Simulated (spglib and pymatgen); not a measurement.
Film: Lu2AlCo3, R-3m, hexagonal axes (No. 166), a = b = 5.2082 Å, c = 11.4213 Å, α = β = 90.00°, γ = 120.00°.

Substrate: AlN, P6₃mc (No. 186), a = b = 3.1286 Å, c = 5.0170 Å, α = β = 90.00°, γ = 120.00°; face (110).

Task: How well do low-index faces of Lu2AlCo3 match AlN (110)? Give a small common cell within about 3 % in length and 1 % in angle.

Result: One answer among several that fit: lattice matching after Zur and McGill, cells up to 250 Å², about 3 % in length and 1 % in angle, strain as put on the film; geometry alone, chemistry at the interface ignored.

| film face | film meshes | substrate meshes | area (Å²) | side 1 (Å) | side 2 (Å) | angle (°) | strain 1 (%) | strain 2 (%) |
|---|---|---|---|---|---|---|---|---|
| (001) | none | – | – | – | – | – | – | – |
| (100) | none | – | – | – | – | – | – | – |
| (110) | none | – | – | – | – | – | – | – |
| (012) | 9 | 8 | 217.5 | 10.84 | 20.79 | 74.9 | -1.6 | -2.7 |

AlN: The structure is the DFT-relaxed one (GGA, GGA+U or r2SCAN) of Materials Project entry mp-661.

Coordinates from mp-1222339 of the Materials Project (computed, not measured). (spglib and pymatgen; tolerance 0.01 Å.)
